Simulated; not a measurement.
# Tc of ScAlB in the AlB2 type from its phonons

Wanted: λ, ω_log and Tc of ScAlB in the AlB2 type. The cell shown first is a relaxed one, from steps not shown here.

Main program and level: unnamed code; DFT PBEsol, scalar-relativistic, plane waves, PAW; PAW set soft_1.

The structure was built from a prototype and need not be the compound's stable phase.

## Step 1: The cell after earlier relaxation steps

The structure is hexagonal, space group P-6m2 (No. 187). Conventional cell: a = 3.647 Å, b = 3.647 Å, c = 3.684 Å, α = 90.00°, β = 90.00°, γ = 120.00°. Nearest to Sc lie 6 Al at 2.80 Å and 6 B at 2.80 Å. B has 3 Al at 2.11 Å and 6 Sc at 2.80 Å nearest. Al has 3 B at 2.11 Å and 6 Sc at 2.80 Å nearest. Farther neighbours are not listed.

Coordinates:

```cif
data_structure
_symmetry_space_group_name_H-M 'P 1'
_symmetry_Int_Tables_number 1
_cell_length_a 3.6471
_cell_length_b 3.6471
_cell_length_c 3.6836
_cell_angle_alpha 90.000
_cell_angle_beta 90.000
_cell_angle_gamma 120.000
_cell_volume 42.43
loop_
_atom_site_label
_atom_site_type_symbol
_atom_site_fract_x
_atom_site_fract_y
_atom_site_fract_z
_atom_site_occupancy
Sc1 Sc 0.00000 0.00000 0.00000 1
B2 B 0.33333 0.66667 0.50000 1
Al3 Al 0.66667 0.33333 0.50000 1
```

## Step 2: Resistivity: q 3×3×2, k 9×9×6, scattering 12×12×8

The run that gives the couplings also evaluates McMillan's and Allen and Dynes's formulas and, where asked, the Eliashberg equations, over a range of μ*.

File input.yaml:

```yaml
crystal:
  lattice:
    - [3.64713687, 0.0, 0.0]
    - [-1.823568435, 3.1585131804, 0.0]
    - [0.0, 0.0, 3.6836063776]
  atoms:
    - { symbol: Sc, position: [0.0, 0.0, 0.0] }
    - { symbol: B, position: [0.3333333333, 0.6666666667, 0.5] }
    - { symbol: Al, position: [0.6666666667, 0.3333333333, 0.5] }
kpoints:
  mp_grid: { grid: [9, 9, 6] }
hamiltonian:
  xc: pbesol
  pseudopotentials: { kind: paw, paw: { folder: soft_1 }, xc_functional: pbe }
scf:
  occupations: { method: methfessel_paxton, width: 0.2 }
output:
  eigenvalues: true
phonons:
  method: dfpt
  qmesh: [3, 3, 2]
  temperatures: { t_max: 1000, t_step: 50 }
  qpath:
    path:
      - [[0.0, 0.0, 0.0], [0.5, 0.0, 0.0], [0.33333333, 0.33333333, 0.0], [0.0, 0.0, 0.0], [0.0, 0.0, 0.5], [0.5, 0.0, 0.5], [0.33333333, 0.33333333, 0.5], [0.0, 0.0, 0.5]]
      - [[0.5, 0.0, 0.5], [0.5, 0.0, 0.0]]
      - [[0.33333333, 0.33333333, 0.5], [0.33333333, 0.33333333, 0.0]]
    npoints: 10
  electrical_resistivity:
    mesh: [12, 12, 8]
    temperatures: [20.0, 50.0, 77.0, 100.0, 150.0, 200.0, 300.0, 400.0, 600.0, 800.0]
  superconductivity: { mesh: [12, 12, 8] }
```

On the command line:

```
$ dft run input.yaml --threads 4 --pin off --max-ram 12288MiB --backend cpu --events-out ev --progress --plain --runs-dir out
```

Numbers of over 12 decimals in the logs are rounded to 6 here.

What it wrote:

```text
Engine: dft, x86_64-unknown-linux-gnu
Pseudopotentials: kind: paw
Pseudopotential: Sc, paw, valence charge 11, recommended cutoff 420 eV (normal), soft_1/Sc.paw
Pseudopotential: B, paw, valence charge 3, recommended cutoff 420 eV (normal), soft_1/B.paw
Pseudopotential: Al, paw, valence charge 3, recommended cutoff 420 eV (normal), soft_1/Al.paw
Functional definition: PBEsol
  exchange = pbesol_x
  correlation = pbesol_c
Crystal: 3 atoms, lattice volume = 42.433 Å³
Basis set: ecut = 420 eV, 841 PW (Γ), exchange–correlation on 50×50×50 points (8 copies of the dense FFT grid, shifted against one another)
Bands: 13, of which v1, the nominal top of the filled ones, is band 9 counted from 1 (8 counted from 0)
Symmetry: 12 space group operations
k-points: 48 of 486 (time reversal used)
Non-local potential: Sc, projectors of the file, l = 0: 3, l = 1: 2, l = 2: 3, l = 3: 1
Non-local potential: B, projectors of the file, l = 0: 2, l = 1: 2, l = 2: 1
Non-local potential: Al, projectors of the file, l = 0: 2, l = 1: 2, l = 2: 1
PAW form: soft (Blöchl's): semilocal exchange-correlation on the pseudo side does not see the compensation charge
PAW frozen core: Sc, regenerated for the run's functional, and the local potential with it (the file was generated under x = pbe(κ = 0.804, μ = 0.219515), c = pbe(β = 0.066725))
PAW frozen core: B, regenerated for the run's functional, and the local potential with it (the file was generated under x = pbe(κ = 0.804, μ = 0.219515), c = pbe(β = 0.066725))
PAW frozen core: Al, regenerated for the run's functional, and the local potential with it (the file was generated under x = pbe(κ = 0.804, μ = 0.219515), c = pbe(β = 0.066725))
PAW one-centre angular grid: Sc, 590 points (default); XC on 64 Gauss nodes
PAW one-centre angular grid: B, 110 points (default); XC on 64 Gauss nodes
PAW one-centre angular grid: Al, 110 points (default); XC on 64 Gauss nodes
Initial density: superposition of atomic densities (chi_scale 0.1, normalization cell, long waves kept (reshape's long-wave potential 0.00 eV rms))
Initial wavefunctions: pseudopotential atomic-orbital guess
Functional: x = pbesol(κ = 0.804, μ = 0.123457), c = pbesol(β = 0.046)
SCF iter   1: F=—  HF=-2790.412626 eV  |F-HF|=—  |Δ(HF+E_count)|=         —  Δρ=5.70e-2  dr2=2.72e0  ethr=3.10e-3  ⟨swp⟩=5.0  Hψ=3097  notcnv=0
preconditioner: auto → none  [metal: Δε(μ)=0.083 eV  Ē_g=7.199 eV  σ=0.200 eV  W_gap=0.33  n_scr=8 (ndim 8)  ℏωp=17.1 eV  f_vac=0.000  D(μ)=1.23/eV (n_scr^D=8)  sad-step TF]
SCF iter   2: F=—  HF=-2790.027678 eV  |F-HF|=—  |Δ(HF+E_count)|=   3.85e-1  S|Δr|=    0.00e0  Δρ=3.84e-2  dr2=1.28e0  ethr=3.10e-3  ⟨swp⟩=1.9  Hψ=1074  notcnv=0  defer=4
SCF iter   3: F=—  HF=-2789.704304 eV  |F-HF|=—  |Δ(HF+E_count)|=   3.23e-1  S|Δr|=    0.00e0  Δρ=5.60e-3  dr2=1.29e-2  ethr=3.10e-3  ⟨swp⟩=2.1  Hψ=1066  notcnv=0  defer=4
SCF iter   4: F=—  HF=-2789.700374 eV  |F-HF|=—  |Δ(HF+E_count)|=   3.93e-3  S|Δr|=    0.00e0  Δρ=1.07e-3  dr2=5.54e-4  ethr=7.58e-5  ⟨swp⟩=2.4  Hψ=1492  notcnv=0  defer=6
SCF iter   5: F=—  HF=-2789.700280 eV  |F-HF|=—  |Δ(HF+E_count)|=   9.41e-5  S|Δr|=    0.00e0  Δρ=2.26e-4  dr2=2.78e-5  ethr=3.26e-6  ⟨swp⟩=2.0  Hψ=837  notcnv=0  defer=6
SCF iter   6: F=—  HF=-2789.700277 eV  |F-HF|=—  |Δ(HF+E_count)|=   3.13e-6  S|Δr|=    0.00e0  Δρ=3.21e-5  dr2=1.99e-7  ethr=1.64e-7  ⟨swp⟩=2.4  Hψ=874  notcnv=0  defer=6
SCF iter   7: F=—  HF=-2789.700279 eV  |F-HF|=—  |Δ(HF+E_count)|=   2.50e-6  S|Δr|=    0.00e0  Δρ=7.39e-6  dr2=2.57e-8  ethr=1.17e-9  ⟨swp⟩=2.5  Hψ=992  notcnv=0  defer=6
SCF iter   8: F=—  HF=-2789.700279 eV  |F-HF|=—  |Δ(HF+E_count)|=   2.67e-9  S|Δr|=    0.00e0  Δρ=4.63e-7  dr2=6.30e-11  ethr=1.51e-10  ⟨swp⟩=2.6  Hψ=937  notcnv=0  defer=6
SCF iter   9: F=-2789.700279 eV  HF=-2789.700279 eV  |F-HF|=1.82e-12  |Δ(HF+E_count)|=  1.00e-11  S|Δr|=    0.00e0  Δρ=7.27e-8  dr2=2.27e-12  ethr=1.00e-12  ⟨swp⟩=5.5  Hψ=2339  notcnv=0
SCF 1 converged in 9 iterations: F = -2789.700279 eV  dr2 = 2.27e-12
  greatest PAW one-centre occupation: 0.998 electrons in one spin orbital (limit 2), on the Sc atom at site 0 (counted from 0), in its partial waves of l = 0
phonons: the bands overlap, so this run is a metal and interpolates without the dipole-dipole term. If the crystal is really an insulator or semiconductor, its LO-TO splitting is missing
NSCF: frozen V_eff on 48 k-points
NSCF: frozen V_eff on 100 k-points
DFPT response loops at q = (0, 0, 0) (fractional): preconditioner auto → Kerker (q_TF=auto, 2.343 Å⁻¹) (partly filled bands, converged f_vac=0.000); β = 1.00, the filter's whole step (`scf.mixing.beta` (0.50) is not read by the response loops under this deck's `scf.mixing.preconditioner`; to damp them name `kerker` or `kerker_dos`, under which they read `scf.mixing.beta`, and type it under 1.00, their step now; both keys bind the ground state too); Broyden in place of MSR1
NSCF: frozen V_eff on 200 k-points
DFPT response loops at q = (0, 0, -0.5) (fractional): mixed as the last ones told, above
NSCF: frozen V_eff on 360 k-points
DFPT response loops at q = (0, 0.333333, 0) (fractional): mixed as the last ones told, above
NSCF: frozen V_eff on 360 k-points
DFPT response loops at q = (0, 0.333333, -0.5) (fractional): mixed as the last ones told, above
NSCF: frozen V_eff on 360 k-points
DFPT response loops at q = (0.333333, 0.333333, 0) (fractional): mixed as the last ones told, above
NSCF: frozen V_eff on 360 k-points
DFPT response loops at q = (0.333333, 0.333333, -0.5) (fractional): mixed as the last ones told, above
SCF iter   1: F=—  HF=-2790.412626 eV  |F-HF|=—  |Δ(HF+E_count)|=         —  Δρ=5.70e-2  dr2=2.72e0  ethr=3.10e-3  ⟨swp⟩=5.0  Hψ=3097  notcnv=0
SCF iter   2: F=—  HF=-2790.027678 eV  |F-HF|=—  |Δ(HF+E_count)|=   3.85e-1  S|Δr|=    0.00e0  Δρ=3.84e-2  dr2=1.28e0  ethr=3.10e-3  ⟨swp⟩=1.9  Hψ=1074  notcnv=0  defer=4
SCF iter   3: F=—  HF=-2789.704304 eV  |F-HF|=—  |Δ(HF+E_count)|=   3.23e-1  S|Δr|=    0.00e0  Δρ=5.60e-3  dr2=1.29e-2  ethr=3.10e-3  ⟨swp⟩=2.1  Hψ=1066  notcnv=0  defer=4
SCF iter   4: F=—  HF=-2789.700374 eV  |F-HF|=—  |Δ(HF+E_count)|=   3.93e-3  S|Δr|=    0.00e0  Δρ=1.07e-3  dr2=5.54e-4  ethr=7.58e-5  ⟨swp⟩=2.4  Hψ=1492  notcnv=0  defer=6
SCF iter   5: F=—  HF=-2789.700280 eV  |F-HF|=—  |Δ(HF+E_count)|=   9.41e-5  S|Δr|=    0.00e0  Δρ=2.26e-4  dr2=2.78e-5  ethr=3.26e-6  ⟨swp⟩=2.0  Hψ=837  notcnv=0  defer=6
SCF iter   6: F=—  HF=-2789.700277 eV  |F-HF|=—  |Δ(HF+E_count)|=   3.13e-6  S|Δr|=    0.00e0  Δρ=3.21e-5  dr2=1.99e-7  ethr=1.64e-7  ⟨swp⟩=2.4  Hψ=874  notcnv=0  defer=6
[...]
mesh force constants: q→R imaginary residual 1.44e-16; ASR residual 6.681e-5 → 0.000e0 eV/Å²; symmetrization residual 2.132e-14 eV/Å²
  interpolated dispersion: 93 rows × 9 modes
  density of states and harmonic sums: on the 21×21×18 q-mesh, interpolated from the force constants of a 3×3×2 supercell (no non-analytic term)
  largest difference from the sums on the solved wave vectors: F 2.64e-2 eV, S 4.07e-5 and C_V 1.43e-5 eV/K
  zero-point energy: 0.184564 eV/cell   skipped modes (ω ≤ 0): 3   left out of the sums: 4.20e-5 of the cell's modes: C_V's classical limit lies that fraction below 3 k_B per atom; for a crystal, a wire or a layer, F and S can be off by more, and a phonons.interpolated_qmesh denser along its periods is the remedy for the sampling
--- Electrical resistivity: potentials and phonons of a 3×3×2 supercell ---
  scattering by harmonic phonons alone, with no dipole-dipole term; scattering by other electrons, impurities, surfaces and spin disorder is left out, and so is spin–orbit coupling
  the resistivity is that of a variational response, whose dependence on the energy is improved iteratively
  at the Fermi level of each mesh (of a tensor a third of its trace):
           mesh   spin    states/(eV spin)  plasma energy (eV)         λ      λ_tr    ħω_log (meV)
        12×12×8                     0.5461              4.5088    0.4143    0.4260          24.556
          6×6×4                     0.4949              3.7549    0.3597    0.4090          23.656
  resistivity on the deck's mesh, µΩ·cm:
     T (K)       trace/3  mesh converged            xx            yy            zz    lowest order   relaxation time
     20.00     6.0506e-3              no     5.3605e-3     5.3605e-3     7.4307e-3       1.6457e-2         7.2100e-3
     50.00     6.1179e-1              no     4.5621e-1     4.5621e-1     9.2294e-1       9.0167e-1         6.0706e-1
     77.00      2.3455e0              no      1.7256e0      1.7256e0      3.5854e0        2.8780e0          2.2552e0
    100.00      4.3945e0              no      3.2317e0      3.2318e0      6.7199e0        4.9948e0          4.1991e0
    150.00      9.4472e0              no      6.9647e0      6.9647e0      1.4412e1        9.9788e0          9.0040e0
    200.00      1.4597e1              no      1.0808e1      1.0808e1      2.2176e1        1.5018e1          1.3916e1
    300.00      2.4601e1              no      1.8357e1      1.8357e1      3.7090e1        2.4925e1          2.3467e1
    400.00      3.4309e1              no      2.5741e1      2.5741e1      5.1444e1        3.4646e1          3.2735e1
    600.00      5.3470e1              no      4.0489e1      4.0489e1      7.9433e1        5.3966e1          5.1030e1
    800.00      7.2717e1              no      5.5612e1      5.5613e1      1.0693e2        7.3518e1          6.9423e1
  mean free path at 20 K (of a tensor a third of its trace): 29498 nm by what each carries, 23361 by the Fermi surface alone
  mean free path at 50 K (of a tensor a third of its trace): 300 nm by what each carries, 244 by the Fermi surface alone
  mean free path at 77 K (of a tensor a third of its trace): 75.2 nm by what each carries, 64.1 by the Fermi surface alone
  mean free path at 100 K (of a tensor a third of its trace): 39.0 nm by what each carries, 34.2 by the Fermi surface alone
  mean free path at 150 K (of a tensor a third of its trace): 17.4 nm by what each carries, 15.9 by the Fermi surface alone
  mean free path at 200 K (of a tensor a third of its trace): 11.1 nm by what each carries, 10.3 by the Fermi surface alone
  mean free path at 300 K (of a tensor a third of its trace): 6.46 nm by what each carries, 6.07 by the Fermi surface alone
  mean free path at 400 K (of a tensor a third of its trace): 4.61 nm by what each carries, 4.34 by the Fermi surface alone
  mean free path at 600 K (of a tensor a third of its trace): 2.95 nm by what each carries, 2.77 by the Fermi surface alone
  mean free path at 800 K (of a tensor a third of its trace): 2.17 nm by what each carries, 2.03 by the Fermi surface alone
  the resistivity times a path that all electrons share, by the Fermi surface of the deck's mesh alone (a third of the trace): 1.423e-15 Ω·m²
  not converged in the mesh (λ; λ_tr; the resistivity at 20 K by 71.72 %; the resistivity at 50 K by 53.29 %; the resistivity at 77 K by 50.76 %; the resistivity at 100 K by 50.76 %; the resistivity at 150 K by 51.85 %; the resistivity at 200 K by 53.87 %; the resistivity at 300 K by 58.95 %; the resistivity at 400 K by 62.69 %; the resistivity at 600 K by 66.68 %; the resistivity at 800 K by 66.15 %): between neighb [...]
  vibrations of 18 cells: unjudged by the run; compare a larger repeat
  the changes of the potential over all sites missed a rigid shift's by 0.00 % (the site terms' by 0.06 %)
  between the force constants' wavevectors the phonons are obtained by Fourier interpolation alone: along a vector of fewer than three repeats the shortest translation of the supercell is 7.367 Å, and under 7.500 Å the phonon self-energy is left out by default: enlarge phonons.supercell (under dfpt, phonons.qmesh)
--- Superconductivity: potentials and phonons of a 3×3×2 supercell ---
           mesh         λ    ħω_log (meV)  μ* declared at (meV)
        12×12×8    0.4143          24.556               32.135
          6×6×4    0.3597          23.656               31.983
  λ by the species' shares of the modes' patterns: Sc 0.1883, B 0.1190, Al 0.1071
  with the Fermi level up to 83.8 meV (the hardest mode) off, states and modes as they are: density of states 0.5288 to 0.7624 /eV of one spin and cell, λ 0.3984 to 0.6963
  transition temperature on the deck's mesh (K), isotropic and anisotropic, restricted to the Fermi surface (FSR) and over the full bandwidth (FBW), and the last with the density of states resolved in a narrower window:
        μ*   McMillan   Allen–Dynes      iso. FSR      iso. FBW    aniso. FSR    aniso. FBW  narrow window
      0.08      2.186         2.228         2.003         2.090         2.067         2.357          2.349
      0.10      1.453         1.478         1.299         1.354         1.354         1.553          1.546
      0.12      0.893         0.908         0.786         0.819         0.831         0.960          0.953
      0.13      0.675         0.686         0.592         0.617         0.632         0.733          0.727
      0.14      0.496         0.503         0.436         0.454         0.469         0.548          0.542
      0.16      0.239         0.243         0.216         0.225         0.239         0.283          0.279
      0.20      0.028         0.029    none_found    none_found    none_found    none_found     none_found
  none_found: no transition down to 0.1 K
  isotope coefficients −∂ln Tc/∂ln M under μ* = 0.13, the force constants as they are, of the isotropic transitions restricted to the Fermi surface and over the full bandwidth: Sc 0.152 and 0.159, B 0.053 and 0.059, Al 0.046 and 0.049
  gaps at the Fermi level over the full bandwidth under μ* = 0.1, 0.388 K: 0.168 to 0.341 meV
  gaps at the Fermi level over the full bandwidth under μ* = 0.13, 0.183 K: 0.073 to 0.169 meV
  gaps at the Fermi level over the full bandwidth under μ* = 0.16, 0.071 K: 0.025 to 0.069 meV
  not converged in the mesh (λ, the transition temperature): between neighbouring meshes, the two finest first, λ moves by 13.19 % and the anisotropic transition temperature over the full bandwidth at μ* = 0.13 by 67.62 %; converged means that the two finest part by at most 2.00 % and 5.00 %
  vibrations of 18 cells: unjudged by the run; compare a larger repeat
  the changes of the potential over all sites missed a rigid shift's by 0.00 % (the site terms' by 0.06 %)
  between the force constants' wavevectors the phonons are obtained by Fourier interpolation alone: along a vector of fewer than three repeats the shortest translation of the supercell is 7.367 Å, and under 7.500 Å the phonon self-energy is left out by default: enlarge phonons.supercell (under dfpt, phonons.qmesh)
[key lines of the parts left out:]
SCF converged after 9 iterations
Free energy (F): -2789.700279 eV
Fermi energy:    9.478618 eV
```

Wall time 93 s (4 threads of AMD EPYC 7B13 (Zen 3), shared host); peak memory 0.74 GiB; 5.6 min of CPU time.

This step gave:

```
volume per atom                                                                : 14.14 Å³/atom
metallic on mesh                                                               : yes
gap on the k-mesh                                                              : 0 eV
zero point energy                                                              : 0.1846 eV/cell
share of imaginary modes in the plain interpolation between solved wavevectors : 0
highest frequency, solved or plainly interpolated                              : 676 cm⁻¹
Debye temperature (second moment)                                              : 702 K
resistivity at 300 K                                                           : 24.6 μΩ cm, mean of the axes
coupling constant λ                                                            : 0.4143
density of states at the Fermi level                                           : 0.5461 states/eV a spin and cell
log mean phonon energy ħω_log                                                  : 24.56 meV
transport coupling constant λ_tr                                               : 0.3917, 0.3917, 0.4945 (xx, yy, zz)
Drude plasma energy                                                            : 4.808, 4.808, 3.842 eV (xx, yy, zz)
resistivity times mean free path                                               : 12.16, 12.16, 18.36 × 10⁻¹⁶ Ω m² (xx, yy, zz)
second-moment phonon energy ħω₂                                                : 32.13 meV
```

An empty cell: under 1 mK by a formula, or no transition down to the floor of the Eliashberg search. Transition temperatures:

```csv
μ*,McMillan Tc (K),Allen–Dynes Tc (K),isotropic Fermi-surface Tc (K),isotropic full bandwidth Tc (K),anisotropic Fermi-surface Tc (K),anisotropic full bandwidth Tc (K),anisotropic narrow window Tc (K)
0.08,2.19,2.23,2,2.09,2.07,2.36,2.35
0.1,1.45,1.48,1.3,1.35,1.35,1.55,1.55
0.12,0.893,0.908,0.786,0.819,0.831,0.96,0.953
0.13,0.675,0.686,0.592,0.617,0.632,0.733,0.727
0.14,0.496,0.503,0.436,0.454,0.469,0.548,0.542
0.16,0.239,0.243,0.216,0.225,0.239,0.283,0.279
0.2,0.0285,0.0288,-,-,-,-,-
```

(Continued in part 2 of 2.)

[Logs are printed without paths, hosts, clocks, repeated set-up lines and the standing remarks that a program may print on its own settings, such as how far it seeks lower states.]

[Hosts, paths, dates, database ids (printed as entryN), source tags and the programs' standing remarks are cut or masked in the printed files.]
